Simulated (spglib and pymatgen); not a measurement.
A powder of Pr2Ni3P4 is tetragonal.

Simulated powder pattern, Cu Kα1, λ = 1.54056 Å (kinematic, ideal powder, no thermal factors, no anomalous dispersion; the 18 strongest lines at most, above 1 %, up to 2θ = 90°):

| 2θ (°) | I/Imax (%) |
|---|---|
| 9.55 | 5.5 |
| 24.36 | 56 |
| 29.61 | 5.5 |
| 31.82 | 15 |
| 36.86 | 65 |
| 37.42 | 100 |
| 38.90 | 12 |
| 45.62 | 46 |
| 52.39 | 15 |
| 54.66 | 17 |
| 60.03 | 30 |
| 61.47 | 12 |
| 66.50 | 14 |
| 69.47 | 14 |
| 73.88 | 14 |
| 78.53 | 7.0 |
| 78.87 | 21 |
| 79.81 | 5.4 |

Problem. Assign Miller indices and find the cell.

Solution. Centring P, a = b = 3.973 Å, c = 9.253 Å, α = β = γ = 90.00°. Lines: 9.55° (001), 24.36° (101), 29.61° (102), 31.82° (110), 36.86° (103), 37.42° (112), 38.90° (004), 45.62° (200), 52.39° (211), 54.66° (105), 60.03° (213), 61.47° (204), 66.50° (220), 69.47° (116), 73.88° (215), 78.53° (303), 78.87° (312), 79.81° (224). The structure behind the pattern has space group P-4m2 (No. 115); the lines alone need not fix it.

Coordinates from mp-1219846 of the Materials Project (computed, not measured). Analysis: spglib and pymatgen, 0.01 Å.
